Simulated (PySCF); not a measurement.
Gas-phase reaction: SnH₂ + SnH₂Cl₂ = 2 H + 2 SnHCl

Computed with PySCF (xtb for GFN2) and rigid-rotor harmonic-oscillator thermochemistry at 1 bar. † marks an energy on the PBE0/def2-TZVP geometry and frequencies; other levels use their own. CCSD(T) freezes the core. Open shells (unrestricted): H (multiplicity 2); the rest are closed-shell singlets. GFN2 has no spin-polarisation term. Sn: scalar-relativistic def2 core potential, no spin-orbit coupling. SnH₂, SnH₂Cl₂, SnHCl: computed as isolated molecules; such fragments, hydroxides, amides, oligomers or adducts are transient or little studied in the gas. CCSD(T) isn't extrapolated to the basis-set limit; its ΔH°(298 K) is 413.5 kJ in def2-SVP and 425.3 kJ in def2-TZVPP. The harmonic model lacks anharmonicity and excited electronic states, which grow with temperature; levels with a mode under 35 cm⁻¹ are left out. Soft modes under 120 cm⁻¹ make the harmonic entropy rough for SnH₂Cl₂.

ΔH° and ΔS° at 298 K: BLYP/def2-TZVP† 370 kJ, 233 J/K; CCSD(T)/def2-TZVPP† 425 kJ, 233 J/K; GFN2-xTB 350 kJ, 230 J/K.

Question: With the heat capacities included, give log10 K (1 bar) at 500, 1000, 1600, 1800, 2500 K from BLYP/def2-TZVP†, CCSD(T)/def2-TZVPP†, GFN2-xTB.

Answer: 
```json
[
 {"T (K)": "500", "BLYP/def2-TZVP†": "-26.4", "CCSD(T)/def2-TZVPP†": "-32.2", "GFN2-xTB": "-24.4"},
 {"T (K)": "1000", "BLYP/def2-TZVP†": "-6.8", "CCSD(T)/def2-TZVPP†": "-9.7", "GFN2-xTB": "-5.9"},
 {"T (K)": "1600", "BLYP/def2-TZVP†": "0.6", "CCSD(T)/def2-TZVPP†": "-1.2", "GFN2-xTB": "1.0"},
 {"T (K)": "1800", "BLYP/def2-TZVP†": "2.0", "CCSD(T)/def2-TZVPP†": "0.3", "GFN2-xTB": "2.3"},
 {"T (K)": "2500", "BLYP/def2-TZVP†": "5.0", "CCSD(T)/def2-TZVPP†": "3.8", "GFN2-xTB": "5.2"}
]
```
